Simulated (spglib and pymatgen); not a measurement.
Space group Fm-3m (No. 225); a = 10.615 Å, b = 10.615 Å, c = 10.615 Å, α = 90.00°, β = 90.00°, γ = 90.00°

```json
[
 {"atom": "K", "site": "8c", "symmetry": "-43m", "x": "0.2500", "y": "0.2500", "z": "0.2500"},
 {"atom": "Na", "site": "4b", "symmetry": "m-3m", "x": "0.5000", "y": "0.5000", "z": "0.5000"},
 {"atom": "Lu", "site": "4a", "symmetry": "m-3m", "x": "0.0000", "y": "0.0000", "z": "0.0000"},
 {"atom": "Cl", "site": "24e", "symmetry": "4m.m", "x": "0.0000", "y": "0.0000", "z": "0.2422"}
]
```

Q: Do the factor-group analysis of the Γ-point phonons.

A: Point group m-3m, 10 atoms in the primitive cell, 30 modes. Γ = A1g + Eg + T1g + 2T2g + 5T1u + T2u. Acoustic: T1u. IR active: 4T1u. Raman active: A1g + Eg + 2T2g. Silent: T1g + T2u. (Labels as in phonopy's character tables, standard setting.)

The structure is the DFT-relaxed one (GGA, GGA+U or r2SCAN) of Materials Project entry mp-1111639. Analysis: spglib and pymatgen, 0.01 Å.
